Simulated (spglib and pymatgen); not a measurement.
## DySBr in Pmmn

Space group Pmmn, origin choice 1 (No. 59); a = 4.068 Å, b = 5.343 Å, c = 8.594 Å, α = β = γ = 90.00°

| atom | site | symmetry | x | y | z |
|---|---|---|---|---|---|
| Dy | 2a | mm2 | 0.0000 | 0.0000 | 0.1338 |
| S | 2b | mm2 | 0.0000 | 0.5000 | 0.0796 |
| Br | 2b | mm2 | 0.5000 | 0.0000 | 0.3597 |

All S atoms are moved by 0.15 Å along [001], the rest is kept.

Q: Which space group has the crystal after this change?

A: Orthorhombic, point group mm2 (order 4, from 8), Pearson symbol oP6. (No energy is implied.) Sites in one of the equivalent settings:

Space group Pmm2 (No. 25); a = 4.0681 Å, b = 5.3433 Å, c = 8.5935 Å, α = β = γ = 90.00°

```json
[
 {"atom": "Dy", "site": "1a", "symmetry": "mm2", "x": "0.0000", "y": "0.0000", "z": "0.1338"},
 {"atom": "Dy", "site": "1d", "symmetry": "mm2", "x": "0.5000", "y": "0.5000", "z": "0.8662"},
 {"atom": "S", "site": "1c", "symmetry": "mm2", "x": "0.5000", "y": "0.0000", "z": "0.9378"},
 {"atom": "S", "site": "1b", "symmetry": "mm2", "x": "0.0000", "y": "0.5000", "z": "0.0971"},
 {"atom": "Br", "site": "1b", "symmetry": "mm2", "x": "0.0000", "y": "0.5000", "z": "0.6403"},
 {"atom": "Br", "site": "1c", "symmetry": "mm2", "x": "0.5000", "y": "0.0000", "z": "0.3597"}
]
```

Structure: Materials Project mp-28928, relaxed with DFT. Worked out with spglib and pymatgen to 0.01 Å.
